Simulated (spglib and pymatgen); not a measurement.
Data:

```
Nd2Zn15Ge2
1.0
    4.65546     2.68783     4.32318
   -4.65546     2.68783     4.32318
    0.00000    -5.37566     4.32318
Nd Zn Ge
2 15 2
Direct
  0.33357   0.33357   0.33357
  0.66643   0.66643   0.66643
  0.00000   0.50000   0.00000
  0.00000   0.00000   0.50000
  0.50000   0.00000   0.00000
  0.30883   0.00000   0.69117
  0.69117   0.00000   0.30883
  0.69117   0.30883   0.00000
  0.30883   0.69117   0.00000
  0.00000   0.69117   0.30883
  0.00000   0.30883   0.69117
  0.64841   0.64841   0.17054
  0.35159   0.35159   0.82946
  0.17054   0.64841   0.64841
  0.82946   0.35159   0.35159
  0.64841   0.17054   0.64841
  0.35159   0.82946   0.35159
  0.09913   0.09913   0.09913
  0.90087   0.90087   0.90087
```

Problem. Reduce this cell to its standard setting and name the space group.

Solution. Trigonal, point group -3m, Pearson symbol hR19; the primitive cell holds 19 atoms. Sites, in one of the equivalent choices of origin:

Space group R-3m, hexagonal axes (No. 166); a = b = 9.311 Å, c = 12.970 Å, α = β = 90.00°, γ = 120.00°

```json
[
 {"atom": "Nd", "site": "6c", "symmetry": "3m", "x": "0.0000", "y": "0.0000", "z": "0.3336"},
 {"atom": "Zn", "site": "9d", "symmetry": ".2/m", "x": "0.5000", "y": "0.5000", "z": "0.5000"},
 {"atom": "Zn", "site": "18f", "symmetry": ".2", "x": "0.0000", "y": "0.3088", "z": "0.0000"},
 {"atom": "Zn", "site": "18h", "symmetry": ".m", "x": "0.0148", "y": "0.5074", "z": "0.1558"},
 {"atom": "Ge", "site": "6c", "symmetry": "3m", "x": "0.0000", "y": "0.0000", "z": "0.0991"}
]
```

The structure is the DFT-relaxed one (GGA, GGA+U or r2SCAN) of Materials Project entry mp-542178. Worked out with spglib and pymatgen to 0.01 Å.
